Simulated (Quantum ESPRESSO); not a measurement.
# A self-consistent single point of CdGeAs2 (I-42d, 8 atoms in the cell) with Quantum ESPRESSO

Method: PBE, GBRV 1.5 ultrasoft (PBE) pseudopotentials (plane waves; Quantum ESPRESSO 7.5).

Input as run:

```fortran
&CONTROL
   calculation = 'scf'
   outdir = './tmp'
   pseudo_dir = './'
   tprnfor = .true.
   tstress = .true.
/
&SYSTEM
   ibrav = 7
   celldm(1) = 11.2341799260
   celldm(3) = 1.895126085137
   nat = 8
   ntyp = 3
   ecutwfc = 50
   ecutrho = 250
   occupations = 'smearing'
   smearing = 'cold'
   degauss = 0.019992
/
&ELECTRONS
   conv_thr = 1.0d-10
/
ATOMIC_SPECIES
Cd   112.4140  cd_pbe_v1.uspp.F.UPF
Ge    72.6300  ge_pbe_v1.4.uspp.F.UPF
As    74.9216  as_pbe_v1.uspp.F.UPF
ATOMIC_POSITIONS {crystal}
Cd   -0.5000000000    0.7500000000    0.2500000000
Cd    0.0000000000    0.5000000000    0.5000000000
Ge    0.0000000000    0.0000000000    0.0000000000
Ge   -0.5000000000    0.2500000000    0.7500000000
As   -0.9712200000    0.3462200000    0.8750000000
As   -0.5287800000    0.6250000000    0.6537800000
As   -0.0287800000    0.9037800000    0.3750000000
As   -0.4712200000    0.1250000000    0.0962200000
K_POINTS {automatic}
4 4 4  0 0 0
```

Output, abridged:

```
     G-vector sticks info
     --------------------
     sticks:   dense  smooth     PW     G-vecs:    dense   smooth      PW
     Sum        2697    2151    645                89713    64163   10503

     bravais-lattice index     =            7
     lattice parameter (alat)  =      11.2342  a.u.
     unit-cell volume          =    1343.4832 (a.u.)^3
     number of atoms/cell      =            8
     number of atomic types    =            3
     number of electrons       =        72.00
     number of Kohn-Sham states=           43
     kinetic-energy cutoff     =      50.0000  Ry
     charge density cutoff     =     250.0000  Ry
     scf convergence threshold =      1.0E-10
     mixing beta               =       0.7000
     number of iterations used =            8  plain     mixing
     Exchange-correlation= SLA  PW   PBE  PBE
                           (   1   4   3   4   0   0   0)

     crystal axes: (cart. coord. in units of alat)
               a(1) = (   0.500000  -0.500000   0.947563 )
               a(2) = (   0.500000   0.500000   0.947563 )
               a(3) = (  -0.500000  -0.500000   0.947563 )

     reciprocal axes: (cart. coord. in units 2 pi/alat)
               b(1) = (  1.000000 -1.000000  0.000000 )
               b(2) = (  0.000000  1.000000  0.527669 )
               b(3) = ( -1.000000  0.000000  0.527669 )

     ./cd_pbe_v1.uspp.F.UPF
     Pseudo is Ultrasoft + core correction, Zval = 12.0
     Using radial grid of  889 points,  6 beta functions with:
     Q(r) pseudized with  6 coefficients,  rinner =    1.000   1.000   1.000
                                                       1.000   1.000

     ./ge_pbe_v1.4.uspp.F.UPF
     Pseudo is Ultrasoft + core correction, Zval = 14.0
     Using radial grid of  873 points,  6 beta functions with:
     Q(r) pseudized with  8 coefficients,  rinner =    1.400   1.400   1.400
                                                       1.400   1.400

   [... lines left out ...]
         2        Cd     tau(   2) = (   0.0000000   0.0000000   0.9475630  )
         3        Ge     tau(   3) = (   0.0000000   0.0000000   0.0000000  )
         4        Ge     tau(   4) = (  -0.5000000   0.0000000   0.4737815  )
         5        As     tau(   5) = (  -0.7500000   0.2212200   0.2368908  )
         6        As     tau(   6) = (  -0.2787800   0.2500000   0.7106723  )
         7        As     tau(   7) = (   0.2500000   0.2787800   1.1844538  )
         8        As     tau(   8) = (  -0.2212200   0.2500000  -0.2368908  )

     number of k points=    13  Marzari-Vanderbilt smearing, width (Ry)=  0.0200
                       cart. coord. in units 2pi/alat
        k(    1) = (   0.0000000   0.0000000   0.0000000), wk =   0.0312500
        k(    2) = (  -0.2500000   0.0000000   0.1319173), wk =   0.2500000
        k(    3) = (   0.5000000   0.0000000  -0.2638347), wk =   0.1250000
   [... 10 lines left out ...]

     Dense  grid:    89713 G-vectors     FFT dimensions: (  72,  72,  72)

     Smooth grid:    64163 G-vectors     FFT dimensions: (  60,  60,  60)

     Initial potential from superposition of free atoms

     starting charge      70.9972, renormalised to      72.0000

     negative rho (up, down):  4.241E-02 0.000E+00
     Self-consistent Calculation

     iteration #  1     ecut=    50.00 Ry     beta= 0.70
     Davidson diagonalization with overlap
     ethr =  1.00E-02,  avg # of iterations =  2.5

     Threshold (ethr) on eigenvalues was too large:
     Diagonalizing with lowered threshold

     Davidson diagonalization with overlap
     ethr =  8.20E-04,  avg # of iterations =  1.0

     negative rho (up, down):  4.262E-02 0.000E+00

     total energy              =    -817.62159033 Ry
     estimated scf accuracy    <       0.57707973 Ry

     iteration #  2     ecut=    50.00 Ry     beta= 0.70
     Davidson diagonalization with overlap
     ethr =  8.01E-04,  avg # of iterations =  3.2
     Minimization algorithm failed to find Fermi energy: reverting to bisection
     Possible cause: smearing is larger than the electronic band-gap.

     negative rho (up, down):  4.240E-02 0.000E+00

     total energy              =    -817.76603028 Ry
     estimated scf accuracy    <       0.52995374 Ry

     iteration #  3     ecut=    50.00 Ry     beta= 0.70
   [... lines left out ...]

     negative rho (up, down):  4.276E-02 0.000E+00

     total energy              =    -817.88071906 Ry
     estimated scf accuracy    <       0.00842616 Ry

   [... 5 blocks of this kind left out ...]

     iteration #  9     ecut=    50.00 Ry     beta= 0.70
     Davidson diagonalization with overlap
     ethr =  4.82E-12,  avg # of iterations =  8.3
     Minimization algorithm failed to find Fermi energy: reverting to bisection
     Possible cause: smearing is larger than the electronic band-gap.

     negative rho (up, down):  4.283E-02 0.000E+00

     total energy              =    -817.88382576 Ry
     estimated scf accuracy    <          3.8E-10 Ry

     iteration # 10     ecut=    50.00 Ry     beta= 0.70
     Davidson diagonalization with overlap
     ethr =  5.28E-13,  avg # of iterations =  4.1
     Minimization algorithm failed to find Fermi energy: reverting to bisection
     Possible cause: smearing is larger than the electronic band-gap.

     negative rho (up, down):  4.283E-02 0.000E+00
     End of self-consistent calculation

          k = 0.0000 0.0000 0.0000 (  8007 PWs)   bands (ev):

   -18.1885 -18.1883 -18.1883 -18.1843 -18.1810 -18.1810 -18.1629 -18.1612
   -18.1594 -18.1577  -6.2549  -4.0702  -4.0702  -4.0621  -2.6012  -1.7063
    -1.6678  -1.6678  -1.5741  -1.5138  -1.5091  -1.4828  -1.2579  -1.2579
    -1.2468   0.0925   2.6035   2.6594   2.6594   3.0302   3.5630   4.5476
     4.5476   6.5801   6.5801   6.5855   6.7979   8.0343   8.4650   9.6245
     9.6245  10.0487  10.6556

          k =-0.2500 0.0000 0.1319 (  8021 PWs)   bands (ev):

   -18.1887 -18.1882 -18.1877 -18.1843 -18.1819 -18.1808 -18.1628 -18.1614
   -18.1592 -18.1578  -6.0633  -4.4892  -4.1420  -4.0973  -2.2768  -1.7544
    -1.7084  -1.6498  -1.5810  -1.5436  -1.5126  -1.4909  -1.4004  -1.2871
    -1.0496   0.2948   2.4735   2.6066   3.0690   3.3799   3.5742   4.3184
     4.5347   5.0671   5.9570   6.4471   8.1641   8.7991   9.0706   9.4606
     9.5914  10.2547  10.8711

   [... 11 blocks of this kind left out ...]

     the Fermi energy is     6.5944 ev

!    total energy              =    -817.88382576 Ry
     estimated scf accuracy    <          1.1E-11 Ry
     smearing contrib. (-TS)   =       0.00412520 Ry
     internal energy E=F+TS    =    -817.88795097 Ry

     The total energy is F=E-TS. E is the sum of the following terms:
     one-electron contribution =    -383.62352399 Ry
     hartree contribution      =     247.18819595 Ry
     xc contribution           =    -321.71210115 Ry
     ewald contribution        =    -359.74052177 Ry

     convergence has been achieved in  10 iterations

     negative rho (up, down):  4.283E-02 0.000E+00

     Forces acting on atoms (cartesian axes, Ry/au):

     atom    1 type  1   force =     0.00000000    0.00000000    0.00000000
     atom    2 type  1   force =     0.00000000    0.00000000   -0.00000000
     atom    3 type  2   force =     0.00000000   -0.00000000    0.00000000
     atom    4 type  2   force =     0.00000000   -0.00000000    0.00000000
     atom    5 type  3   force =     0.00000000    0.00655753    0.00000000
     atom    6 type  3   force =     0.00655753   -0.00000000   -0.00000000
     atom    7 type  3   force =     0.00000000   -0.00655753    0.00000000
     atom    8 type  3   force =    -0.00655753    0.00000000    0.00000000

     Total force =     0.013115     Total SCF correction =     0.000000

     negative rho (up, down):  4.283E-02 0.000E+00
          total   stress  (Ry/bohr**3)                   (kbar)     P=       32.66
   0.00022717   0.00000000   0.00000000           33.42        0.00        0.00
   0.00000000   0.00022717   0.00000000            0.00       33.42        0.00
   0.00000000   0.00000000   0.00021175            0.00        0.00       31.15

   JOB DONE.
```

The run converged in 10 iterations.

The starting cell comes from a database of computed structures (which also holds hypothetical and non-ambient phases and stackings), without a prior relaxation at this level. Its lattice was rescaled by a random factor within 2.5 % of one. With a pressure of about 3 GPa the cell is away from its equilibrium volume at this level. The run gives no clean gap (levels at the Fermi energy touch, overlap or are partly filled at this smearing), which alone does not show that the compound is a metal.

Cost on one core of a shared machine: roughly 3 min.
